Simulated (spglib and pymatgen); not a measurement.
**Ca3AlSb3 in Pnma**

Space group Pnma (No. 62); a = 12.9383 Å, b = 4.5134 Å, c = 14.3334 Å, α = 90.00°, β = 90.00°, γ = 90.00°

| atom | site | symmetry | x | y | z |
|---|---|---|---|---|---|
| Ca | 4c | .m. | 0.0593 | 0.2500 | 0.1110 |
| Ca | 4c | .m. | 0.1507 | 0.7500 | 0.4960 |
| Ca | 4c | .m. | 0.2717 | 0.2500 | 0.2796 |
| Al | 4c | .m. | 0.0676 | 0.2500 | 0.7032 |
| Sb | 4c | .m. | 0.2445 | 0.7500 | 0.1193 |
| Sb | 4c | .m. | 0.1130 | 0.2500 | 0.8894 |
| Sb | 4c | .m. | 0.0394 | 0.2500 | 0.3501 |

All Ca atoms are moved by 0.15 Å along [110], the rest is kept.

Q: What space group results, and how do the sites split?

A: Monoclinic, point group m (order 2, from 8), Pearson symbol mP28. Geometry alone; nothing is said of energy. Sites in one of the equivalent settings:

Space group Pc (No. 7); a = 4.513 Å, b = 14.333 Å, c = 12.938 Å, α = β = γ = 90.00°

```tsv
atom	site	symmetry	x	y	z
Ca	2a	1	0.7391	0.1390	0.4298
Ca	2a	1	0.2391	0.6390	0.0484
Ca	2a	1	0.7391	0.2540	0.1398
Ca	2a	1	0.2391	0.2460	0.8383
Ca	2a	1	0.2391	0.4704	0.2607
Ca	2a	1	0.7391	0.0296	0.7174
Al	2a	1	0.7500	0.5468	0.4324
Al	2a	1	0.2500	0.0468	0.0676
Sb	2a	1	0.7500	0.6307	0.2445
Sb	2a	1	0.2500	0.1307	0.2555
Sb	2a	1	0.7500	0.3606	0.3870
Sb	2a	1	0.2500	0.1394	0.6130
Sb	2a	1	0.7500	0.1001	0.9606
Sb	2a	1	0.2500	0.3999	0.0394
```

The structure is the DFT-relaxed one (GGA, GGA+U or r2SCAN) of Materials Project entry mp-18300. Analysis: spglib and pymatgen, 0.01 Å.
